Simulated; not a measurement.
# How a calculation on MgSe (P1, 2 atoms in the cell) responds to its settings

```yaml
crystal:
  lattice:
    - [1.91286, 1.10439, 3.27386]
    - [-1.91286, 1.10439, 3.27386]
    - [0.00000, -2.20878, 3.27386]
  atoms:
    - { symbol: Mg, position: [0.78294, 0.76227, 0.76589] }
    - { symbol: Se, position: [0.21706, 0.23773, 0.23411] }
```

Base run A: PBEsol, default PAW files made with PBE, self-consistent single point.

Its settings: basis.ecutwfc = 420 eV; kpoints.mp_grid.grid = 11 11 11; hamiltonian.xc = pbesol; hamiltonian.pseudopotentials = {kind: paw} (the program's default PAW files); scf.occupations.method = methfessel_paxton; scf.occupations.width = 0.05 eV.

The starting cell was generated: these elements placed on a structure prototype, without a prior relaxation; it need not be a known phase or ordering of this composition. Its atoms were displaced at random. The program's pressure includes its estimate of the finite-basis (Pulay) stress.

A dash stands where there is no value to compare (another energy zero or no entropy term, no result, no spin, no clean gap, or a mesh too coarse for one). 

Runs:
- B: hamiltonian.dispersion: default → d3bj [PBEsol-D3BJ]
- C: hamiltonian.dispersion: default → d3bjatm [PBEsol-D3BJ-ATM]
- D: hamiltonian.dispersion: default → d4 [PBEsol-D4]

| run | pressure (GPa) | largest force (eV/Å) | gap on the mesh (eV) | dispersion energy (eV/atom) |
|---|---|---|---|---|
| A | 2.54 | 0.962 | 1.861 | – |
| B | 0.03 | 0.960 | 1.861 | -0.321 |
| C | 0.38 | 0.959 | 1.861 | -0.297 |
| D | 1.30 | 0.960 | 1.861 | -0.169 |

Run D against A: The pressure goes from 2.54 to 1.30 GPa, the largest force hardly changes (0.962 to 0.960 eV/Å) and the gap on the mesh stays at 1.861 eV.

Run C against A: The pressure goes from 2.54 to 0.38 GPa, the largest force hardly changes (0.962 to 0.959 eV/Å) and the gap on the mesh stays at 1.861 eV.

Run B against A: The pressure goes from 2.54 to 0.03 GPa, the largest force moves little (0.962 to 0.960 eV/Å) and the gap on the mesh stays at 1.861 eV.

Keys are those of the program.
